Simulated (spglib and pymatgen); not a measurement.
Simulated powder pattern, Cu Kα, λ = 1.54184 Å (kinematic, ideal powder, no thermal factors, no anomalous dispersion; the 14 strongest lines at most, above 1 %, up to 2θ = 90°):

| 2θ (°) | I/Imax (%) |
|---|---|
| 18.00 | 3.4 |
| 28.05 | 100 |
| 32.48 | 5.2 |
| 32.50 | 11 |
| 46.61 | 39 |
| 46.63 | 19 |
| 55.27 | 14 |
| 55.30 | 28 |
| 57.97 | 4.2 |
| 68.07 | 5.8 |
| 75.14 | 10 |
| 75.17 | 5.2 |
| 86.50 | 6.1 |
| 86.54 | 12 |

To which candidate does the pattern belong?
(A) La2InCuS5, Pnma (No. 62), a = 11.6054 Å, b = 3.9796 Å, c = 16.9196 Å, α = β = γ = 90.00°
(B) AlIn(CuS2)2, I-4 (No. 82), a = b = 5.4744 Å, c = 10.8414 Å, α = β = γ = 90.00°
(C) ZnIn2Cu2S5, Cm (No. 8), a = 20.4538 Å, b = 3.9405 Å, c = 5.5372 Å, α = γ = 90.00°, β = 105.66°
(D) Zn2InCuS4, I-42m (No. 121), a = b = 5.5092 Å, c = 11.0269 Å, α = β = γ = 90.00°

D, Zn2InCuS4, I-42m (No. 121), a = b = 5.5092 Å, c = 11.0269 Å, α = β = γ = 90.00°

Other candidates: AlIn(CuS2)2, DFT-relaxed, Materials Project mp-1229077; ZnIn2Cu2S5, DFT-relaxed, Materials Project mp-1216034; La2InCuS5, DFT-relaxed, Materials Project mp-1224037.

Structure: Materials Project mp-1215696, relaxed with DFT. Worked out with spglib and pymatgen to 0.01 Å.
